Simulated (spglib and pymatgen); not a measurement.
Simulated powder pattern, Cu Kα1, λ = 1.54056 Å (kinematic, ideal powder, no thermal factors, no anomalous dispersion; the 14 strongest lines at most, above 1 %, up to 2θ = 90°):

| 2θ (°) | I/Imax (%) |
|---|---|
| 17.36 | 46 |
| 29.78 | 18 |
| 34.67 | 100 |
| 35.14 | 18 |
| 42.61 | 34 |
| 46.34 | 16 |
| 46.70 | 23 |
| 56.38 | 19 |
| 61.84 | 11 |
| 62.74 | 16 |
| 72.89 | 24 |
| 73.16 | 9.0 |
| 80.93 | 9.8 |
| 89.59 | 8.5 |

Q: To which candidate does the pattern belong?
A) YMgAu, P-62m (No. 189), a = b = 7.5755 Å, c = 4.0941 Å, α = β = 90.00°, γ = 120.00°
B) Y(SiAu)2, I4/mmm (No. 139), a = b = 4.2397 Å, c = 10.2080 Å, α = β = γ = 90.00°
C) Y3(ZnAu2)2, Amm2 (No. 38), a = 3.8657 Å, b = 12.7894 Å, c = 7.5738 Å, α = β = γ = 90.00°
D) Y2AlSi2, Immm (No. 71), a = 4.0900 Å, b = 5.6644 Å, c = 8.7638 Å, α = β = γ = 90.00°

A: B, Y(SiAu)2, I4/mmm (No. 139), a = b = 4.2397 Å, c = 10.2080 Å, α = β = γ = 90.00°

Other candidates: Y2AlSi2, DFT-relaxed, Materials Project mp-10527; YMgAu, DFT-relaxed, Materials Project mp-1205750; Y3(ZnAu2)2, DFT-relaxed, Materials Project mp-1216085.

Structure: Materials Project mp-570452, relaxed with DFT. Worked out with spglib and pymatgen to 0.01 Å.
